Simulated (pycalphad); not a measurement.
An equivalent pycalphad script:

```python
from pycalphad import Database, equilibrium, calculate, variables as v
import numpy as np
db = Database('COST507.tdb')
comps = ['W', 'AL', 'VA']
phases = ['AL12W', 'AL2W', 'AL4W', 'AL5W', 'AL77W23', 'AL7W3', 'BCC_A2', 'FCC_A1', 'LIQUID']
eq = equilibrium(db, comps, phases, {v.X('AL'): 0.398, v.T: np.arange(3050, 499, -50), v.P: 101325, v.N: 1}, output=['HM', 'SM'])
```

Source of the numbers: pycalphad with the COST 507 light-alloy database (1999); pressure 1 atm. No gas phase is included, though pure Al would boil below 2777 °C. The data set is of 1999 and partly superseded. Phase fractions are per mole of atoms. Diffusion is slow at the low end, where real alloys seldom reach equilibrium.

Results at three of the temperatures:

```
T = 3000.00 K, P = 101325 Pa, N = 1 mol of atoms
G = -222475 J/mol, H = 91323 J/mol, S = 104.60 J/(mol K)  (SER reference)
chemical potentials (J/mol): W -212469, Al -237610
phase             fraction       x(W)      x(Al)
LIQUID              0.6679     0.4273     0.5727
BCC_A2              0.3321     0.9534     0.0466
```

```
T = 2450.00 K, P = 101325 Pa, N = 1 mol of atoms
G = -167241 J/mol, H = 68788 J/mol, S = 96.34 J/(mol K)  (SER reference)
chemical potentials (J/mol): W -160501, Al -177435
phase             fraction       x(W)      x(Al)
LIQUID              0.5349     0.3105     0.6895
BCC_A2              0.4651     0.9372     0.0628
```

```
T = 1050.00 K, P = 101325 Pa, N = 1 mol of atoms
G = -52239 J/mol, H = 15166 J/mol, S = 64.19 J/(mol K)  (SER reference)
chemical potentials (J/mol): W -49260, Al -56744
phase             fraction       x(W)      x(Al)
BCC_A2              0.5612     0.9164     0.0836
AL4W                0.4388     0.2000     0.8000
```

Changes of the phase set, refined by bisection:

| T (°C) | phases above | phases below |
|---|---|---|
| 1652.5 | bcc + liquid | AL2W + bcc |
| 1329.4 | AL2W + bcc | AL7W3 + bcc |
| 1306.9 | AL7W3 + bcc | AL77W23 + bcc |
| 1297.9 | AL77W23 + bcc | AL4W + bcc |

Database names, with the compositions (at.%) that they take in these runs: AL2W: Al 67 W 33; AL7W3: Al 70 W 30; AL4W: Al 80 W 20. BCC_A2 is bcc.
